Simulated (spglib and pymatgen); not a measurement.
```cif
data_O16Si8
_chemical_formula_sum 'Si8 O16'
_space_group_name_H-M_alt 'P212121'
_space_group_IT_number 19
_space_group_name_Hall 'P 2ac 2ab'
_cell_length_a 6.87585
_cell_length_b 7.01170
_cell_length_c 7.01261
_cell_angle_alpha 90.000
_cell_angle_beta 90.000
_cell_angle_gamma 90.000
loop_
_atom_site_label
_atom_site_type_symbol
_atom_site_symmetry_multiplicity
_atom_site_Wyckoff_symbol
_atom_site_fract_x
_atom_site_fract_y
_atom_site_fract_z
_atom_site_occupancy
Si1 Si 4 a 0.74931 0.25641 0.19514 1
Si2 Si 4 a 0.49234 0.44492 0.49558 1
O1 O 4 a 0.05868 0.18004 0.68630 1
O2 O 4 a 0.07535 0.69625 0.16432 1
O3 O 4 a 0.68967 0.07914 0.06047 1
O4 O 4 a 0.82312 0.43034 0.06378 1
```

**Question.** Which lines does a powder of this crystal give with neutron radiation (λ = 1.5401 Å)?

**Answer.** Simulated powder pattern, neutron, λ = 1.5401 Å (kinematic, ideal powder, no thermal factors, coherent scattering alone; the 30 strongest lines at most, above 1 %, up to 2θ = 90°):

```csv
2θ (°),I/Imax (%),hkl
22.08,100,(111)
28.55,13,(102)+(120)
31.63,23,(211)
36.19,27,(022)
38.56,7.8,(122)
40.64,9.9,(031)+(013)
43.45,6.3,(311)
45.03,13,(222)
47.33,26,(320)+(302)
48.82,30,(231)+(213)
53.91,6.3,(104)
53.92,6.2,(140)
54.46,11,(322)
57.26,27,(133)
60.49,9.1,(124)+(142)
62.26,14,(233)
69.06,17,(413)+(431)
71.06,17,(511)
73.03,25,(342)+(324)
74.18,11,(215)
74.19,11,(251)
81.09,19,(135)+(153)
81.53,8.2,(315)
81.54,7.4,(351)
82.43,16,(513)+(531)
82.66,15,(244)
83.32,33,(424)+(442)
89.41,7.6,(126)
89.42,7.9,(162)
89.97,20,(620)+(602)
```

Structure: Materials Project mp-556961, relaxed with DFT. Analysis: spglib and pymatgen, 0.01 Å.
